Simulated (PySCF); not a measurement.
Gas-phase reaction: 4 GeH₂Cl₂ + O₂ ⇌ 2 GeCl₄ + 2 GeO + 4 H₂

Method: PySCF energies plus ideal-gas RRHO corrections (1 bar). † marks an energy on the PBE0/def2-TZVP geometry and frequencies; other levels use their own. MP2 freezes the core. 6-31G* has spherical d functions here. Open shells (unrestricted): O₂ (multiplicity 3); the rest are closed-shell singlets. B3LYP is the form with VWN-RPA correlation. Ge: all electrons, no relativistic terms. MP2 isn't extrapolated to the basis-set limit.

B3LYP/6-31G* gives ΔH°(298 K) = -153 kJ.

Q: What do MP2/def2-TZVPP†, MP2/def2-SVP†, M06-2X/def2-TZVP† give?

A: MP2/def2-TZVPP†: -247 kJ; MP2/def2-SVP†: -205 kJ; M06-2X/def2-TZVP†: -162 kJ. For scale, ΔH°(298 K) is -153 kJ at this level, -162 kJ at ωB97M-V/def2-TZVP†, and runs from -548 to 85 kJ over the 20 levels computed († marks an energy on the PBE0/def2-TZVP geometry).
